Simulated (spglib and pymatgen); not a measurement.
This cell was written in a non-standard basis with a shifted origin.

```yaml
crystal:
  lattice:
    - [0.00000, 6.99216, 0.00000]
    - [-3.49608, 0.00000, -3.49608]
    - [0.00000, -3.49608, 3.49608]
  atoms:
    - { symbol: Ca, position: [0.34551, 0.46672, 0.71949] }
    - { symbol: Ca, position: [0.84551, 0.46672, 0.71949] }
    - { symbol: Fe, position: [0.09551, 0.96672, 0.71949] }
    - { symbol: H, position: [0.86748, 0.51066, 0.26343] }
    - { symbol: H, position: [0.86748, 0.96672, 0.71949] }
    - { symbol: H, position: [0.86748, 0.96672, 0.26343] }
    - { symbol: H, position: [0.32354, 0.42278, 0.17555] }
    - { symbol: H, position: [0.32354, 0.96672, 0.17555] }
    - { symbol: H, position: [0.32354, 0.96672, 0.71949] }
```

**Question.** Reduce this cell to its standard setting and name the space group.

**Answer.** Cubic, point group m-3m, Pearson symbol cF36; the primitive cell holds 9 atoms. Sites, in one of the equivalent choices of origin:

Space group Fm-3m (No. 225); a = b = c = 6.992 Å, α = β = γ = 90.00°

```
atom  site  symmetry       x       y       z
----  ----  --------  ------  ------  ------
Ca      8c      -43m  0.2500  0.2500  0.2500
Fe      4a      m-3m  0.0000  0.0000  0.0000
H      24e      4m.m  0.0000  0.0000  0.2280
```

Structure: Materials Project mp-1205964, relaxed with DFT. (spglib and pymatgen; tolerance 0.01 Å.)
